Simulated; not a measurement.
Some atoms of an NVE trajectory of MgSe (rock salt), cell Mg32Se32, with the crystal as the starting point [in the run: it stayed crystalline; mean temperature 1232 K (target 1170 K); density 3.72 g/cm³, volume +13 % from the start crystal's]; time step 2.0 fs, velocity Verlet. Level of theory: PBE, large-core Se (plane waves, PAW). On the run's last frame a denser k-mesh moved the forces by 0.032 eV/Å rms, the static pressure by -0.20 GPa and the free energy by -20 meV/atom, which is about how far such values are converged.

```csv
atom,mass (u),x y z (Å),v (Å/fs),F (eV/Å)
Mg1,24.305,0.32512 -0.58348 0.28725,-0.008414 0.006675 -0.004415,-0.6810 -0.0488 -0.2223
Mg11,24.305,2.82856 0.24695 8.22384,-0.000791 -0.007962 0.012653,-0.2137 -0.7433 0.3025
Mg19,24.305,2.86487 5.40082 2.28494,-0.006065 0.009233 0.002547,-0.1853 0.5750 0.0647
Se22,78.971,2.71923 7.97814 3.02879,-0.000113 0.003030 -0.000840,-0.1938 0.2523 -1.3849
Mg28,24.305,2.99391 8.40342 5.64913,-0.009446 0.000773 0.007023,-0.6854 0.3946 0.1575
Mg51,24.305,8.17658 5.20336 2.90662,0.000053 0.007522 0.007454,0.3557 0.7907 -0.1750
Se55,78.971,5.53000 5.53158 2.33093,-0.001486 -0.003444 -0.002612,0.1509 -0.2269 1.1870
Se62,78.971,8.02359 8.43009 8.26754,0.001584 0.004916 0.001311,0.6838 0.5919 0.4557
```

### Question
Give their positions one step later.

### Answer
x' = x + vΔt + FΔt²/(2m), with 1 eV/(Å·u) = 0.0096485 Å/fs².
| atom | x' y' z' (Å) |
|---|---|
| Mg1 | 0.30776 -0.57017 0.27824 |
| Mg11 | 2.82680 0.23044 8.24939 |
| Mg19 | 2.85259 5.41975 2.29008 |
| Se22 | 2.71895 7.98426 3.02677 |
| Mg28 | 2.97448 8.40528 5.66330 |
| Mg51 | 8.17697 5.21903 2.92139 |
| Se55 | 5.52706 5.52463 2.32599 |
| Se62 | 8.02693 8.44007 8.27027 |
